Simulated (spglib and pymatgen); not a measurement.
```cif
data_F32Na16O8V8
_chemical_formula_sum 'Na16 V8 O8 F32'
_space_group_name_H-M_alt 'C2/c'
_space_group_IT_number 15
_space_group_name_Hall '-C 2yc'
_cell_length_a 12.87965
_cell_length_b 10.45912
_cell_length_c 6.85194
_cell_angle_alpha 90.000
_cell_angle_beta 106.729
_cell_angle_gamma 90.000
loop_
_atom_site_label
_atom_site_type_symbol
_atom_site_symmetry_multiplicity
_atom_site_Wyckoff_symbol
_atom_site_fract_x
_atom_site_fract_y
_atom_site_fract_z
_atom_site_occupancy
Na1 Na 8 f 0.10285 0.10315 0.62510 1
Na2 Na 8 f 0.16535 0.59675 0.03320 1
V1 V 8 f 0.13535 0.26385 0.08280 1
O1 O 8 f 0.01450 0.33040 0.01180 1
F1 F 8 f 0.21195 0.41565 0.22740 1
F2 F 8 f 0.15320 0.18940 0.34920 1
F3 F 8 f 0.40905 0.40605 0.03790 1
F4 F 8 f 0.31015 0.19835 0.15570 1
```

Question: List the strongest reflections for neutron radiation (λ = 1.5401 Å).

Answer: Simulated powder pattern, neutron, λ = 1.5401 Å (kinematic, ideal powder, no thermal factors, coherent scattering alone; the 30 strongest lines at most, above 1 %, up to 2θ = 90°):

| 2θ (°) | d (Å) | I/Imax (%) | hkl |
|---|---|---|---|
| 34.26 | 2.615 | 27 | (040) |
| 34.42 | 2.603 | 49 | (202) |
| 36.97 | 2.429 | 58 | (041) |
| 37.41 | 2.401 | 72 | (510) |
| 37.89 | 2.372 | 56 | (-4 2 2) |
| 38.60 | 2.330 | 21 | (222) |
| 41.33 | 2.182 | 68 | (241) |
| 43.27 | 2.089 | 100 | (-2 2 3) |
| 44.96 | 2.014 | 25 | (530) |
| 45.65 | 1.985 | 25 | (-6 2 1) |
| 46.74 | 1.941 | 20 | (-4 2 3)+(151) |
| 47.47 | 1.913 | 19 | (620) |
| 50.37 | 1.810 | 30 | (531) |
| 52.04 | 1.755 | 27 | (-7 1 2) |
| 53.47 | 1.712 | 26 | (313) |
| 56.48 | 1.627 | 24 | (-2 2 4) |
| 57.72 | 1.595 | 17 | (261)+(550) |
| 59.44 | 1.553 | 17 | (333) |
| 63.75 | 1.458 | 43 | (-4 6 2) |
| 64.29 | 1.447 | 17 | (731) |
| 69.35 | 1.354 | 27 | (443) |
| 70.79 | 1.330 | 17 | (660) |
| 78.15 | 1.222 | 28 | (-2 6 4) |
| 82.00 | 1.174 | 32 | (-9 5 2) |
| 82.47 | 1.168 | 21 | (282) |
| 83.29 | 1.159 | 22 | (354) |
| 83.62 | 1.155 | 23 | (-11 1 1) |
| 83.66 | 1.155 | 19 | (-6 4 5) |
| 85.54 | 1.134 | 27 | (-2 8 3) |
| 86.26 | 1.126 | 20 | (10 2 1) |

Coordinates from mp-554228 of the Materials Project (computed, not measured). Worked out with spglib and pymatgen to 0.01 Å.
